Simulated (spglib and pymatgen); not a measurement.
This cell was written in a non-standard basis with a shifted origin.

```
ScTlP2S7
1.0
    8.74795     0.00000     0.00000
   -4.37398     5.03266     0.00000
    3.34085    -5.03266     6.46114
P S Sc Tl
2 7 1 1
Direct
  0.14023   0.62809   0.14496
  0.74167   0.45067   0.96754
  0.63673   0.97098   0.81451
  0.39727   0.07304   0.34625
  0.72829   0.49304   0.76625
  0.91851   0.45446   0.29799
  0.21591   0.32462   0.88859
  0.61889   0.65994   0.22391
  0.06773   0.79294   0.05625
  0.59044   0.83836   0.05625
  0.18296   0.52340   0.55625
```

Reduce this cell to its standard setting and name the space group.

Monoclinic, point group 2, Pearson symbol mS22; the primitive cell holds 11 atoms. Sites, in one of the equivalent choices of origin:

Space group C2 (No. 5); a = 8.7479 Å, b = 10.0653 Å, c = 6.5432 Å, α = γ = 90.00°, β = 99.08°

| atom | site | symmetry | x | y | z |
|---|---|---|---|---|---|
| Sc | 2a | 2 | 0.0000 | 0.5547 | 0.0000 |
| Tl | 2b | 2 | 0.5000 | 0.6472 | 0.5000 |
| P | 4c | 1 | 0.1993 | 0.9052 | 0.0887 |
| S | 4c | 1 | 0.3345 | 0.0270 | 0.2900 |
| S | 4c | 1 | 0.2015 | 0.3816 | 0.1677 |
| S | 2a | 2 | 0.0000 | 0.0319 | 0.0000 |
| S | 4c | 1 | 0.1409 | 0.7418 | 0.2417 |

Coordinates from mp-1095287 of the Materials Project (computed, not measured). By spglib and pymatgen, symprec 0.01 Å.
